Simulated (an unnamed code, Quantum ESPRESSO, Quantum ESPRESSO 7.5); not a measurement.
# Ballistic transmission: C4 chain between two Zn chains

How well does the junction conduct in the ballistic limit? It is: C4 chain between two Zn chains.

Method: plane-wave DFT, PBE, GBRV ultrasoft pseudopotentials (cross-check by the unnamed code with PAW datasets), in Quantum ESPRESSO 7.5.

## Step 1: The structure

The cell holds 16 atoms: 12 Zn and 4 C. Cell: a = 7.500 Å, b = 7.500 Å, c = 36.118 Å, α = 90.0°, β = 90.0°, γ = 90.0°. Regions: left lead, 6 atoms (6 Zn); channel, 4 atoms (4 C); right lead, 6 atoms (6 Zn). Vacuum lies along a and b. The structure is stacked along c, and the current runs across the ab planes.

## Step 2: Ground state

One periodic cell holds a stretch of lead, the junction and more lead; the atoms stay as built.

Contents of scf.in:

```
&control
  prefix = 'scf'
  outdir = './out'
  pseudo_dir = './pseudo'
  calculation = 'scf'
  tprnfor = .true.
/
&system
  ibrav = 0
  nat = 16
  ntyp = 2
  ecutwfc = 34
  ecutrho = 170
  occupations = 'smearing'
  smearing = 'mv'
  degauss = 0.01
/
&electrons
  conv_thr = 1e-07
  mixing_beta = 0.25
  electron_maxstep = 120
  mixing_mode = 'local-TF'
/
ATOMIC_SPECIES
  Zn  65.3800  zn_pbe_v1.uspp.F.UPF
  C   12.0110  c_pbe_v1.2.uspp.F.UPF
CELL_PARAMETERS angstrom
  7.50000000000000 0.00000000000000 0.00000000000000
  0.00000000000000 7.50000000000000 0.00000000000000
  0.00000000000000 0.00000000000000 36.11800000000000
ATOMIC_POSITIONS crystal
  Zn  0.500000000000 0.500000000000 0.000000000000
  Zn  0.500000000000 0.500000000000 0.071986267235
  Zn  0.500000000000 0.500000000000 0.143972534470
  Zn  0.500000000000 0.500000000000 0.215958801706
  Zn  0.500000000000 0.500000000000 0.287945068941
  Zn  0.500000000000 0.500000000000 0.359931336176
  C   0.500000000000 0.500000000000 0.411401517249
  C   0.500000000000 0.500000000000 0.445456559056
  C   0.500000000000 0.500000000000 0.482557173708
  C   0.500000000000 0.500000000000 0.516612215516
  Zn  0.500000000000 0.500000000000 0.568082396589
  Zn  0.500000000000 0.500000000000 0.640068663824
  Zn  0.500000000000 0.500000000000 0.712054931059
  Zn  0.500000000000 0.500000000000 0.784041198294
  Zn  0.500000000000 0.500000000000 0.856027465530
  Zn  0.500000000000 0.500000000000 0.928013732765
K_POINTS automatic
  1 1 3 0 0 0
```

Launch:

```console
> OMP_NUM_THREADS=1 mpirun -n 4 pw.x -nk 1 -in scf.in > scf.out
```

What it wrote:

```text
Program PWSCF v.7.5 starts
[citation notice left out]

     Parallel version (MPI & OpenMP), running on       4 processor cores
     Number of MPI processes:                 4
     Threads/MPI process:                     1

     MPI processes distributed on     1 nodes
[...]
Current dimensions of program PWSCF are:
     Max number of different atomic species (ntypx) = 10
     Max number of k-points (npk) =  40000
     Max angular momentum in pseudopotentials (lmaxx) =  4
     Message from routine setup:
     using ibrav=0 with symmetry is DISCOURAGED, use correct ibrav instead

     R & G space division:  proc/nbgrp/npool/nimage =       4
     Subspace diagonalization in iterative solution of the eigenvalue problem:
     one sub-group per band group will be used
     scalapack distributed-memory algorithm (size of sub-group:  2*  2 procs)

     Parallelization info
     --------------------
     sticks:   dense  smooth     PW     G-vecs:    dense   smooth      PW
     Min         677     544    138               128291    91796   11652
     Max         678     545    139               128318    91811   11665
     Sum        2709    2177    553               513199   367205   46631

     Using Slab Decomposition

     bravais-lattice index     =            0
     lattice parameter (alat)  =      14.1729  a.u.
     unit-cell volume          =   13710.1694 (a.u.)^3
     number of atoms/cell      =           16
     number of atomic types    =            2
     number of electrons       =       256.00
     number of Kohn-Sham states=          154
     kinetic-energy cutoff     =      34.0000  Ry
     charge density cutoff     =     170.0000  Ry
     scf convergence threshold =      1.0E-07
     mixing beta               =       0.2500
     number of iterations used =            8  local-TF  mixing
     Exchange-correlation= SLA  PW   PBE  PBE
                           (   1   4   3   4   0   0   0)

     celldm(1)=  14.172946  celldm(2)=   0.000000  celldm(3)=   0.000000
     celldm(4)=   0.000000  celldm(5)=   0.000000  celldm(6)=   0.000000

     crystal axes: (cart. coord. in units of alat)
               a(1) = (   1.000000   0.000000   0.000000 )
               a(2) = (   0.000000   1.000000   0.000000 )
               a(3) = (   0.000000   0.000000   4.815733 )

     reciprocal axes: (cart. coord. in units 2 pi/alat)
               b(1) = (  1.000000  0.000000  0.000000 )
               b(2) = (  0.000000  1.000000  0.000000 )
               b(3) = (  0.000000  0.000000  0.207653 )

     PseudoPot. # 1 for Zn read from file:
     ./pseudo/zn_pbe_v1.uspp.F.UPF
     Pseudo is Ultrasoft, Zval = 20.0
     Generated by new atomic code, or converted to UPF format
     Using radial grid of  943 points,  6 beta functions with:
                l(1) =   0
                l(2) =   0
                l(3) =   1
                l(4) =   1
                l(5) =   2
                l(6) =   2
     Q(r) pseudized with  8 coefficients,  rinner =    1.100   1.100   1.100
                                                       1.100   1.100

     PseudoPot. # 2 for C  read from file:
     ./pseudo/c_pbe_v1.2.uspp.F.UPF
     Pseudo is Ultrasoft + core correction, Zval =  4.0
     Generated by new atomic code, or converted to UPF format
     Using radial grid of  721 points,  4 beta functions with:
                l(1) =   0
                l(2) =   0
                l(3) =   1
                l(4) =   1
     Q(r) pseudized with  8 coefficients,  rinner =    1.100   1.100   1.100

     atomic species   valence    mass     pseudopotential
     Zn               20.00    65.38000     Zn( 1.00)
     C                 4.00    12.01100     C ( 1.00)

      8 Sym. Ops. (no inversion) found

   Cartesian axes

     site n.     atom                  positions (alat units)
         1        Zn     tau(   1) = (   0.5000000   0.5000000   0.0000000  )
         2        Zn     tau(   2) = (   0.5000000   0.5000000   0.3466667  )
         3        Zn     tau(   3) = (   0.5000000   0.5000000   0.6933333  )
         4        Zn     tau(   4) = (   0.5000000   0.5000000   1.0400000  )
         5        Zn     tau(   5) = (   0.5000000   0.5000000   1.3866667  )
         6        Zn     tau(   6) = (   0.5000000   0.5000000   1.7333333  )
         7        C      tau(   7) = (   0.5000000   0.5000000   1.9812000  )
         8        C      tau(   8) = (   0.5000000   0.5000000   2.1452000  )
         9        C      tau(   9) = (   0.5000000   0.5000000   2.3238667  )
        10        C      tau(  10) = (   0.5000000   0.5000000   2.4878667  )
        11        Zn     tau(  11) = (   0.5000000   0.5000000   2.7357333  )
        12        Zn     tau(  12) = (   0.5000000   0.5000000   3.0824000  )
        13        Zn     tau(  13) = (   0.5000000   0.5000000   3.4290667  )
        14        Zn     tau(  14) = (   0.5000000   0.5000000   3.7757333  )
        15        Zn     tau(  15) = (   0.5000000   0.5000000   4.1224000  )
        16        Zn     tau(  16) = (   0.5000000   0.5000000   4.4690667  )

     number of k points=     2  Marzari-Vanderbilt smearing, width (Ry)=  0.0100
                       cart. coord. in units 2pi/alat
        k(    1) = (   0.0000000   0.0000000   0.0000000), wk =   0.6666667
        k(    2) = (   0.0000000   0.0000000   0.0692176), wk =   1.3333333

     Dense  grid:   513199 G-vectors     FFT dimensions: (  60,  60, 288)

     Smooth grid:   367205 G-vectors     FFT dimensions: (  54,  54, 256)

     Estimated max dynamical RAM per process >     632.90 MB

     Estimated total dynamical RAM >       2.47 GB

     Initial potential from superposition of free atoms

     starting charge     255.9981, renormalised to     256.0000

     negative rho (up, down):  3.533E-04 0.000E+00
     Starting wfcs are  172 randomized atomic wfcs

     total cpu time spent up to now is        4.3 secs

     per-process dynamical memory:   182.1 Mb

     Self-consistent Calculation

     iteration #  1     ecut=    34.00 Ry     beta= 0.25
     Davidson diagonalization with overlap
     ethr =  1.00E-02,  avg # of iterations =  5.0

     negative rho (up, down):  2.250E-05 0.000E+00

     total cpu time spent up to now is       15.9 secs

     total energy              =   -5583.68053522 Ry
     estimated scf accuracy    <      13.02866626 Ry

     iteration #  2     ecut=    34.00 Ry     beta= 0.25
[...]
negative rho (up, down):  4.566E-07 0.000E+00

[...]
total energy              =   -5583.35883224 Ry
[...]
negative rho (up, down):  2.487E-04 0.000E+00

[...]
total energy              =   -5583.34547711 Ry
     estimated scf accuracy    <       0.00029191 Ry

     iteration # 15     ecut=    34.00 Ry     beta= 0.25
[...]
negative rho (up, down):  3.177E-04 0.000E+00

[...]
total energy              =   -5583.34555498 Ry
     estimated scf accuracy    <       0.00017727 Ry

     iteration # 16     ecut=    34.00 Ry     beta= 0.25
[...]
negative rho (up, down):  2.837E-04 0.000E+00

[...]
total energy              =   -5583.34559535 Ry
     estimated scf accuracy    <       0.00004025 Ry

     iteration # 17     ecut=    34.00 Ry     beta= 0.25
[...]
negative rho (up, down):  7.042E-04 0.000E+00

[...]
total energy              =   -5583.34560668 Ry
     estimated scf accuracy    <       0.00001103 Ry

     iteration # 18     ecut=    34.00 Ry     beta= 0.25
[...]
negative rho (up, down):  5.031E-04 0.000E+00

[...]
total energy              =   -5583.34561857 Ry
     estimated scf accuracy    <       0.00000309 Ry

     iteration # 19     ecut=    34.00 Ry     beta= 0.25
[...]
negative rho (up, down):  3.131E-04 0.000E+00

[...]
total energy              =   -5583.34562132 Ry
     estimated scf accuracy    <       0.00000184 Ry

     iteration # 20     ecut=    34.00 Ry     beta= 0.25
[...]
negative rho (up, down):  3.150E-04 0.000E+00

[...]
total energy              =   -5583.34562741 Ry
     estimated scf accuracy    <       0.00000048 Ry

     iteration # 21     ecut=    34.00 Ry     beta= 0.25
[...]
negative rho (up, down):  3.187E-04 0.000E+00

[...]
total energy              =   -5583.34562931 Ry
     estimated scf accuracy    <       0.00000027 Ry

     iteration # 22     ecut=    34.00 Ry     beta= 0.25
[...]
negative rho (up, down):  3.299E-04 0.000E+00

[...]
total energy              =   -5583.34562973 Ry
     estimated scf accuracy    <       0.00000016 Ry

     iteration # 23     ecut=    34.00 Ry     beta= 0.25
[...]
negative rho (up, down):  2.175E-04 0.000E+00

[...]
End of self-consistent calculation

          k = 0.0000 0.0000 0.0000 ( 45935 PWs)   bands (ev):

  -127.9987-127.9979-127.9952-127.9952-127.9844-127.9843-127.9532-127.9532
  -127.8806-127.8805-127.8676-127.8676 -82.1841 -82.1841 -82.1838 -82.1838
   -82.1812 -82.1812 -82.1812 -82.1812 -82.1712 -82.1712 -82.1708 -82.1708
   -82.1414 -82.1414 -82.1411 -82.1411 -82.0755 -82.0693 -82.0628 -82.0604
   -82.0604 -82.0603 -82.0603 -82.0594 -82.0594 -82.0593 -82.0593 -82.0573
   -82.0488 -82.0486 -82.0166 -82.0165 -81.9550 -81.9547 -81.9239 -81.9236
   -16.8783 -15.1183 -12.3630  -9.7077  -9.5392  -9.4028  -9.3076  -9.1719
    -9.0741  -9.0741  -9.0326  -9.0300  -9.0300  -8.9767  -8.9767  -8.9461
    -8.9458  -8.9316  -8.9315  -8.9230  -8.9230  -8.9155  -8.9151  -8.8988
    -8.8984  -8.8831  -8.8827  -8.8789  -8.8789  -8.8761  -8.8706  -8.8703
    -8.8544  -8.8540  -8.8534  -8.8530  -8.8313  -8.8313  -8.7858  -8.7857
    -8.7854  -8.7853  -8.7773  -8.7773  -8.7390  -8.7343  -8.7342  -8.7336
    -8.7334  -8.7099  -8.7099  -8.6467  -8.6467  -8.6103  -8.5923  -8.5923
    -8.5286  -8.5286  -8.5242  -8.5242  -8.5132  -8.4383  -8.4204  -6.7706
    -6.6256  -6.4751  -6.3331  -6.1141  -5.8394  -5.7599  -5.7599  -5.4673
    -5.0317  -4.4830  -3.8710  -3.3931  -3.3931  -3.1481  -2.3802  -1.5778
    -0.9205  -0.9205  -0.7357  -0.7357  -0.5343  -0.5343  -0.2833  -0.1716
    -0.1716  -0.0622  -0.0622   0.5798   0.5798   0.6237   0.6237   0.6432
     0.7074   0.8888   1.1214   1.3914   1.5084   1.5084   1.6225   1.6225
     1.6491   1.6590

          k = 0.0000 0.0000 0.0692 ( 45903 PWs)   bands (ev):

  -127.9987-127.9979-127.9952-127.9951-127.9844-127.9843-127.9532-127.9532
  -127.8806-127.8805-127.8676-127.8676 -82.1841 -82.1841 -82.1836 -82.1836
   -82.1812 -82.1812 -82.1810 -82.1810 -82.1711 -82.1711 -82.1707 -82.1707
   -82.1412 -82.1412 -82.1411 -82.1411 -82.0756 -82.0692 -82.0628 -82.0603
   -82.0603 -82.0602 -82.0602 -82.0593 -82.0593 -82.0592 -82.0592 -82.0574
   -82.0490 -82.0485 -82.0166 -82.0165 -81.9550 -81.9547 -81.9238 -81.9236
   -16.8783 -15.1183 -12.3630  -9.7076  -9.5390  -9.4045  -9.3036  -9.1772
    -9.0740  -9.0740  -9.0299  -9.0299  -9.0277  -8.9761  -8.9761  -8.9461
    -8.9459  -8.9317  -8.9315  -8.9237  -8.9237  -8.9154  -8.9150  -8.8987
    -8.8982  -8.8831  -8.8826  -8.8805  -8.8772  -8.8772  -8.8706  -8.8701
    -8.8542  -8.8539  -8.8535  -8.8530  -8.8329  -8.8329  -8.7857  -8.7857
    -8.7853  -8.7852  -8.7755  -8.7755  -8.7356  -8.7342  -8.7342  -8.7335
    -8.7333  -8.7111  -8.7111  -8.6461  -8.6461  -8.6129  -8.5927  -8.5927
    -8.5278  -8.5278  -8.5249  -8.5249  -8.5114  -8.4401  -8.4198  -6.7706
    -6.6253  -6.4768  -6.3292  -6.1198  -5.8322  -5.7599  -5.7599  -5.4756
    -5.0226  -4.4926  -3.8611  -3.3931  -3.3931  -3.1582  -2.3702  -1.5859
    -0.9189  -0.9189  -0.7462  -0.7462  -0.4989  -0.4989  -0.2773  -0.2773
    -0.2741   0.0964   0.0964   0.3336   0.3336   0.6309   0.7074   0.8883
     0.8938   0.8938   1.1239   1.2232   1.2232   1.3763   1.6511   1.6989
     1.9250   1.9737

     the Fermi energy is    -1.1749 ev

     WARNING: integrated charge=   256.00549890, expected=   256.00000000

!    total energy              =   -5583.34563074 Ry
     estimated scf accuracy    <       0.00000007 Ry
     smearing contrib. (-TS)   =       0.00004366 Ry
     internal energy E=F+TS    =   -5583.34567439 Ry

     The total energy is F=E-TS. E is the sum of the following terms:
     one-electron contribution =   -8911.59164363 Ry
     hartree contribution      =    4415.89738644 Ry
     xc contribution           =    -518.57869859 Ry
     ewald contribution        =    -569.07271861 Ry

     convergence has been achieved in  23 iterations

     negative rho (up, down):  2.175E-04 0.000E+00

     Forces acting on atoms (cartesian axes, Ry/au):

     atom    1 type  1   force =     0.00000000    0.00000000    0.00008305
     atom    2 type  1   force =     0.00000000    0.00000000    0.00059405
     atom    3 type  1   force =     0.00000000    0.00000000    0.00198478
     atom    4 type  1   force =     0.00000000    0.00000000    0.00495228
     atom    5 type  1   force =     0.00000000    0.00000000    0.01478097
     atom    6 type  1   force =     0.00000000    0.00000000   -0.05062646
     atom    7 type  2   force =     0.00000000    0.00000000   -0.00550639
     atom    8 type  2   force =     0.00000000    0.00000000    0.00288178
     atom    9 type  2   force =     0.00000000    0.00000000   -0.00293741
     atom   10 type  2   force =     0.00000000    0.00000000    0.00564861
     atom   11 type  1   force =     0.00000000    0.00000000    0.05058434
     atom   12 type  1   force =     0.00000000    0.00000000   -0.01479200
     atom   13 type  1   force =     0.00000000    0.00000000   -0.00495651
     atom   14 type  1   force =     0.00000000    0.00000000   -0.00199697
     atom   15 type  1   force =     0.00000000    0.00000000   -0.00060522
     atom   16 type  1   force =     0.00000000    0.00000000   -0.00008890

     Total force =     0.075472     Total SCF correction =     0.001025

[...]
=------------------------------------------------------------------------------=
   JOB DONE.
=------------------------------------------------------------------------------=
```

The job ended after 4.4 min (4 MPI ranks of Arm Neoverse V2, shared host; peak memory 2.5 GiB).

Read from the output:

```
free energy  : -75965.2873 eV
Fermi energy : -1.175 eV
```

The program's own clock; routines nest. Time by routine:

| routine | wall time (s) | calls |
| --- | --- | --- |
| PWSCF | 265 | 1 |
| electrons | 258.4 | 1 |
| c_bands | 196.6 | 23 |
| cegterg | 194.1 | 46 |
| h_psi | 103 | 275 |
| fftw | 80.27 | 38540 |
| vloc_psi | 70.35 | 275 |
| sum_band | 35.05 | 23 |
| calbec | 24.19 | 329 |
| h_psi:calbec | 15.96 | 275 |
| add_vuspsi | 15.83 | 275 |
| s_psi | 15.79 | 275 |
| mix_rho | 14.28 | 23 |
| newd | 10.8 | 24 |

The run needed 23 iterations to bring the estimated error under 1e-07 Ry; the largest force on any atom, held or free, is 1.30 eV/Å.

(Continued in part 2 of 4.)

[Logs are printed without paths, hosts, clocks, repeated set-up lines and the standing remarks that a program may print on its own settings, such as how far it seeks lower states.]

[Hosts, paths, dates, database ids (printed as entryN), source tags and the programs' standing remarks are cut or masked in the printed files.]

[Maps of the electrostatic potential energy from the unnamed code leave out the sawtooth potential of an applied field or a dipole correction, so their vacuum need not be flat; planar profiles and work functions include it.]
